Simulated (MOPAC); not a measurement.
Job for MOPAC: AM1 on C2H6GeO (SMILES C=[CH][GeH2][OH]), a point of a torsion scan.

```
AM1 1SCF PRECISE CHARGE=0 THREADS=1
C2H6GeO

C      1.73235008 1    -0.38120257 1     0.00890860 1
C      0.73574268 1     0.36437317 1    -0.43784545 1
Ge    -1.03806324 1     0.47155662 1     0.38640265 1
O     -1.71978804 1     2.05188097 1     0.10129672 1
H      1.63250573 1    -0.97875551 1     0.90083099 1
H      2.68989177 1    -0.42694305 1    -0.48856235 1
H      0.87605917 1     0.94739480 1    -1.34166917 1
H     -0.98635135 1     0.20682673 1     1.87532793 1
H     -2.08221084 1    -0.38902257 1    -0.25681765 1
H     -1.21103058 1     2.81143434 1     0.37641036 1
```

The log:

```
*******************************************************************************
 **                                                                           **
 **                              MOPAC v23.2.5                                **
 **                                                                           **
 *******************************************************************************
 ** MOPAC's Digital Object Identifier: https://doi.org/10.5281/zenodo.6511958 **
 **                                                                           **
 ** Please cite the open-source release paper for use of this MOPAC version:  **
 ** J. E. Moussa and J. J. P. Stewart (2026)                                  **
 ** MOPAC: An open-source semiempirical molecular orbital program             **
 ** J. Open Source Softw., 11(119), 8025, https://doi.org/10.21105/joss.08025 **
 *******************************************************************************

                              AM1 CALCULATION RESULTS

 *******************************************************************************
 *  AM1        - The AM1 Hamiltonian to be used
 *
 *
 *
 *                 CHARGE ON SYSTEM = 0
 *
 *
 *
 *  PRECISE    - TIGHTER CRITERIA TO BE USED
 *  1SCF       - DO 1 SCF AND THEN STOP
 *  THREADS=1  - MULTI-THREADING NOT USED
 *  T=         - A TIME OF 172800.0 SECONDS REQUESTED
 *  DUMP=N     - RESTART FILE WRITTEN EVERY 7200.0 SECONDS REQUESTED
 *******************************************************************************
AM1 1SCF PRECISE CHARGE=0 THREADS=1
 C2H6GeO

   ATOM   CHEMICAL          X               Y               Z
  NUMBER   SYMBOL      (ANGSTROMS)     (ANGSTROMS)     (ANGSTROMS)

     1       C          1.73235008  *  -0.38120257  *   0.00890860  *
     2       C          0.73574268  *   0.36437317  *  -0.43784545  *
     3      Ge         -1.03806324  *   0.47155662  *   0.38640265  *
     4       O         -1.71978804  *   2.05188097  *   0.10129672  *
     5       H          1.63250573  *  -0.97875551  *   0.90083099  *
     6       H          2.68989177  *  -0.42694305  *  -0.48856235  *
     7       H          0.87605917  *   0.94739480  *  -1.34166917  *
     8       H         -0.98635135  *   0.20682673  *   1.87532793  *
     9       H         -2.08221084  *  -0.38902257  *  -0.25681765  *
    10       H         -1.21103058  *   2.81143434  *   0.37641036  *



          CARTESIAN COORDINATES

    NO.       ATOM           X           Y           Z

     1         C          1.7324     -0.3812      0.0089
     2         C          0.7357      0.3644     -0.4378
     3        Ge         -1.0381      0.4716      0.3864
     4         O         -1.7198      2.0519      0.1013
     5         H          1.6325     -0.9788      0.9008
     6         H          2.6899     -0.4269     -0.4886
     7         H          0.8761      0.9474     -1.3417
     8         H         -0.9864      0.2068      1.8753
     9         H         -2.0822     -0.3890     -0.2568
    10         H         -1.2110      2.8114      0.3764

  H: (AM1): M.J.S. DEWAR ET AL, J. AM. CHEM. SOC. 107 3902-3909 (1985)
  C: (AM1): M.J.S. DEWAR ET AL, J. AM. CHEM. SOC. 107 3902-3909 (1985)
  O: (AM1): M.J.S. DEWAR ET AL, J. AM. CHEM. SOC. 107 3902-3909 (1985)
 Ge: (AM1): M.J.S.Dewar and C.Jie, Organometallics, 8, 1544, (1989)

           Empirical Formula: C2 H6 O Ge  =    10 atoms



      MOLECULAR POINT GROUP   :   C1


      RHF CALCULATION, NO. OF DOUBLY OCCUPIED LEVELS = 12


 -------------------------------------------------------------------------------
 AM1 1SCF PRECISE CHARGE=0 THREADS=1
 C2H6GeO



     1SCF WAS SPECIFIED, SO BFGS WAS NOT USED
     SCF FIELD WAS ACHIEVED


                              AM1 CALCULATION
                                                       MOPAC v23.2.5 Linux




          FINAL HEAT OF FORMATION =        -27.38591 KCAL/MOL =    -114.58265 KJ/MOL


          COSMO AREA              =        120.67 SQUARE ANGSTROMS
          COSMO VOLUME            =        108.95 CUBIC ANGSTROMS

          IONIZATION POTENTIAL    =         10.563878 EV
          HOMO LUMO ENERGIES (EV) =        -10.564  0.836
          NO. OF FILLED LEVELS    =         12
          MOLECULAR WEIGHT        =        118.6588         POINT GROUP:  C1

          MOLECULAR DIMENSIONS (Angstroms)

            Atom       Atom       Distance
            H    10    H     6     5.14320
            H     7    H     8     3.48626
            H     6    H     9     2.80471


          SCF CALCULATIONS        =          1





   ATOM   CHEMICAL          X               Y               Z
  NUMBER   SYMBOL      (ANGSTROMS)     (ANGSTROMS)     (ANGSTROMS)

     1       C          1.73235008  *  -0.38120257  *   0.00890860  *
     2       C          0.73574268  *   0.36437317  *  -0.43784545  *
     3      Ge         -1.03806324  *   0.47155662  *   0.38640265  *
     4       O         -1.71978804  *   2.05188097  *   0.10129672  *
     5       H          1.63250573  *  -0.97875551  *   0.90083099  *
     6       H          2.68989177  *  -0.42694305  *  -0.48856235  *
     7       H          0.87605917  *   0.94739480  *  -1.34166917  *
     8       H         -0.98635135  *   0.20682673  *   1.87532793  *
     9       H         -2.08221084  *  -0.38902257  *  -0.25681765  *
    10       H         -1.21103058  *   2.81143434  *   0.37641036  *

                             CARTESIAN COORDINATES

   1    C        1.732350080    -0.381202570     0.008908600
   2    C        0.735742680     0.364373170    -0.437845450
   3   Ge       -1.038063240     0.471556620     0.386402650
   4    O       -1.719788040     2.051880970     0.101296720
   5    H        1.632505730    -0.978755510     0.900830990
   6    H        2.689891770    -0.426943050    -0.488562350
   7    H        0.876059170     0.947394800    -1.341669170
   8    H       -0.986351350     0.206826730     1.875327930
   9    H       -2.082210840    -0.389022570    -0.256817650
  10    H       -1.211030580     2.811434340     0.376410360


           Empirical Formula: C2 H6 O Ge  =    10 atoms



      MOLECULAR POINT GROUP   :   C1


                  EIGENVALUES
 -35.59113 -33.32472 -21.54245 -17.54191 -15.96748 -14.61688 -13.80957 -13.42255
 -12.51710 -11.41597 -10.75077 -10.56388   0.83649   1.07956   1.29145   1.60802
   1.96523   4.19565   4.75153   5.34899   5.69216   5.99976


              NET ATOMIC CHARGES AND DIPOLE CONTRIBUTIONS

  ATOM NO.   TYPE          CHARGE      No. of ELECS.   s-Pop       p-Pop
    1          C          -0.174620        4.1746     1.23818     2.93644
    2          C          -0.480022        4.4800     1.30694     3.17309
    3         Ge           1.107216        2.8928     0.82438     2.06840
    4          O          -0.609957        6.6100     1.85918     4.75077
    5          H           0.099803        0.9002     0.90020
    6          H           0.106840        0.8932     0.89316
    7          H           0.112023        0.8880     0.88798
    8          H          -0.204487        1.2045     1.20449
    9          H          -0.173059        1.1731     1.17306
   10          H           0.216263        0.7837     0.78374
 DIPOLE           X         Y         Z       TOTAL
 POINT-CHG.     0.445    -1.162     0.982     1.585
 HYBRID         1.119     0.745    -0.247     1.367
 SUM            1.564    -0.417     0.734     1.777


          ATOMIC ORBITAL ELECTRON POPULATIONS

     Atom    s        px        py        pz
    1  C   1.23818   0.97812   0.96738   0.99094
    2  C   1.30694   1.10129   1.01503   1.05676
    3 Ge   0.82438   0.69258   0.62818   0.74765
    4  O   1.85918   1.60022   1.27930   1.87126
    5  H   0.90020
    6  H   0.89316
    7  H   0.88798
    8  H   1.20449
    9  H   1.17306
   10  H   0.78374

 **********************
 *                    *
 * JOB ENDED NORMALLY *
 *                    *
 **********************




 == MOPAC DONE ==
```

The run finished.

Cost: about 0.03 core-seconds (a rough figure).
